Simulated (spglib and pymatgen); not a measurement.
Space group Fd-3m, origin choice 1 (No. 227); a = b = c = 9.9288 Å, α = β = γ = 90.00°

| atom | site | symmetry | x | y | z |
|---|---|---|---|---|---|
| Tb | 16d | .-3m | 0.6250 | 0.6250 | 0.6250 |
| Mn | 16c | .-3m | 0.1250 | 0.1250 | 0.1250 |
| O | 48f | 2.mm | 0.0000 | 0.0000 | 0.2023 |
| O | 8b | -43m | 0.5000 | 0.5000 | 0.5000 |

Task: Decompose the zone-centre vibrations into irreducible representations and say which are IR or Raman active.

Result: Point group m-3m, 22 atoms in the primitive cell, 66 modes. Γ = A1g + Eg + 2T1g + 4T2g + 3A2u + 3Eu + 8T1u + 4T2u. Acoustic: T1u. IR active: 7T1u. Raman active: A1g + Eg + 4T2g. Silent: 2T1g + 3A2u + 3Eu + 4T2u. (Labels as in phonopy's character tables, standard setting.)

Structure: Materials Project mp-754207, relaxed with DFT. Worked out with spglib and pymatgen to 0.01 Å.
